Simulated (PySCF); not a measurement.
Gas-phase reaction: MoOF4 + 2 F → MoF6 + O

Computed with PySCF (xtb for GFN2) and rigid-rotor harmonic-oscillator thermochemistry at 1 bar. † marks an energy on the PBE0/def2-TZVP geometry and frequencies; other levels use their own. MP2 freezes the core. Open shells (unrestricted): F (multiplicity 2, electronic degeneracy 6), O (multiplicity 3, electronic degeneracy 9); the rest are closed-shell singlets. GFN2 has no spin-polarisation term. Spin-orbit splitting is ignored; it lowers the true energy and changes the entropy of F, O. B3LYP is the form with VWN-RPA correlation. Mo: scalar-relativistic def2 core potential, no spin-orbit coupling. MP2 isn't extrapolated to the basis-set limit; its ΔH°(298 K) is -116.5 kJ in def2-SVP and -131.9 kJ in def2-TZVPP. The harmonic model lacks anharmonicity and excited electronic states, which grow with temperature; levels with a mode under 35 cm⁻¹ are left out. Soft modes under 120 cm⁻¹ make the harmonic entropy rough for MoOF4, MoF6.

```json
[
 {"level": "B3LYP/def2-TZVP†", "ΔE electronic, kJ": "-183", "ΔH°(298 K), kJ": "-181", "ΔS°(298 K), J/K": "-145", "ΔG°(1800 K), kJ": "74"},
 {"level": "GFN2-xTB", "ΔE electronic, kJ": "-64", "ΔH°(298 K), kJ": "-62", "ΔS°(298 K), J/K": "-157", "ΔG°(1800 K), kJ": "216"},
 {"level": "HF/def2-TZVP†", "ΔE electronic, kJ": "-96", "ΔH°(298 K), kJ": "-94", "ΔS°(298 K), J/K": "-145", "ΔG°(1800 K), kJ": "161"},
 {"level": "M06-2X/def2-TZVP†", "ΔE electronic, kJ": "-153", "ΔH°(298 K), kJ": "-152", "ΔS°(298 K), J/K": "-145", "ΔG°(1800 K), kJ": "103"},
 {"level": "MP2/def2-TZVPP†", "ΔE electronic, kJ": "-134", "ΔH°(298 K), kJ": "-132", "ΔS°(298 K), J/K": "-145", "ΔG°(1800 K), kJ": "123"},
 {"level": "PBE/def2-TZVP†", "ΔE electronic, kJ": "-210", "ΔH°(298 K), kJ": "-209", "ΔS°(298 K), J/K": "-145", "ΔG°(1800 K), kJ": "46"},
 {"level": "PBE0/def2-QZVP†", "ΔE electronic, kJ": "-188", "ΔH°(298 K), kJ": "-186", "ΔS°(298 K), J/K": "-145", "ΔG°(1800 K), kJ": "68"},
 {"level": "PBE0/def2-TZVP", "ΔE electronic, kJ": "-177", "ΔH°(298 K), kJ": "-175", "ΔS°(298 K), J/K": "-145", "ΔG°(1800 K), kJ": "80"},
 {"level": "LDA/def2-TZVP†", "ΔE electronic, kJ": "-288", "ΔH°(298 K), kJ": "-287", "ΔS°(298 K), J/K": "-145", "ΔG°(1800 K), kJ": "-32"},
 {"level": "ωB97M-V/def2-TZVP†", "ΔE electronic, kJ": "-182", "ΔH°(298 K), kJ": "-180", "ΔS°(298 K), J/K": "-145", "ΔG°(1800 K), kJ": "75"},
 {"level": "ωB97X-V/def2-TZVP†", "ΔE electronic, kJ": "-182", "ΔH°(298 K), kJ": "-180", "ΔS°(298 K), J/K": "-145", "ΔG°(1800 K), kJ": "75"}
]
```
ΔH° is lowest at LDA/def2-TZVP† and highest at GFN2-xTB. No reference value is set beside these.
